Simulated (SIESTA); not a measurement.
SIESTA 5.4.2, DFT, PBE, numerical atomic orbitals DZP, PseudoDojo PBE standard norm-conserving (rewritten from UPF to PSML): Pt, long cell, atoms displaced (from the phase in space group 225, mp-126) (Pt6), 6 atoms. Basis and mesh were picked for this test and aren't claimed converged.

```yaml
cell: 2.79, 2.79, 16.73 Å; 60, 60, 60°
distance_to_the_nearest_atom: 2.72 to 2.78 Å
task: scf
k mesh: 10×10×2
PAO.BasisSize: DZP
PAO.EnergyShift: 0.01 Ry
MeshCutoff: 300 Ry
ElectronicTemperature: 1000 K
MaxSCFIterations: 200
SCF.DM.Tolerance: 0.0001
Diag.ParallelOverK: true
SolutionMethod: diagon (default)
Diag.Algorithm: Divide-and-Conquer (default)
SCF.Mix: Hamiltonian (default)
SCF.H.Tolerance: 0.001 eV (default)
k-points: 116
basis_orbitals: 114
electrons: 108
real_space_mesh: 24×24×144
```

Settings of this run: SCF.Mixer.Method = Pulay, SCF.Mixer.Weight = 0.1, SCF.Mixer.History = 3, SCF.Mixer.Variant = stable, SCF.Mix.First = true; 2 ranks.

```tsv
iteration	FreeEng (eV)	dDmax	dHmax (eV)
1	-21301.913245	0.973914	12.085360
2	-21292.698074	0.260367	28.980590
3	-21307.195045	0.147671	9.712675
4	-21314.192285	0.412991	6.661727
5	-21306.838298	0.201193	18.761115
6	-21314.455262	0.155865	5.145317
7	-21314.346897	0.041765	5.107199
8	-21314.784162	0.028793	2.123762
9	-21314.889248	0.015629	0.882087
10	-21314.802608	0.017493	2.725043
11	-21314.911580	0.010782	0.792599
12	-21314.893143	0.008292	1.464674
13	-21314.926354	0.006267	0.532020
14	-21314.919776	0.009069	1.150533
…	…	…	…
46	-21314.946321	0.000119	0.022789
47	-21314.946325	0.000092	0.015897
48	-21314.946325	0.000094	0.015531
49	-21314.946326	0.000065	0.013805
50	-21314.946326	0.000089	0.015492
51	-21314.946327	0.000069	0.012836
52	-21314.946328	0.000071	0.010749
53	-21314.946328	0.000048	0.010707
…	…	…	…
83	-21314.946331	0.000008	0.001538
84	-21314.946331	0.000007	0.001338
85	-21314.946331	0.000008	0.001561
86	-21314.946331	0.000006	0.001052
87	-21314.946331	0.000007	0.001157
88	-21314.946331	0.000005	0.001098
89	-21314.946331	0.000006	0.001165
90	-21314.946331	0.000005	0.000925
```

It converged after 90 SCF iterations.

Q: Which change of one setting makes this cycle converge in far fewer steps?

A: One answer among several that fit: SCF.Mixer.History = 10 (14 SCF iterations) or SCF.Mixer.History = 20 (16 SCF iterations), all else kept. The other changes of this size gave: SCF.Mixer.History = 6 (18); SCF.Mixer.History = 2 (not converged). The first change moves the result by: energy equal as printed, forces (largest component) 0.085 meV/Å, pressure 0.0030 GPa. Counts are of single runs.
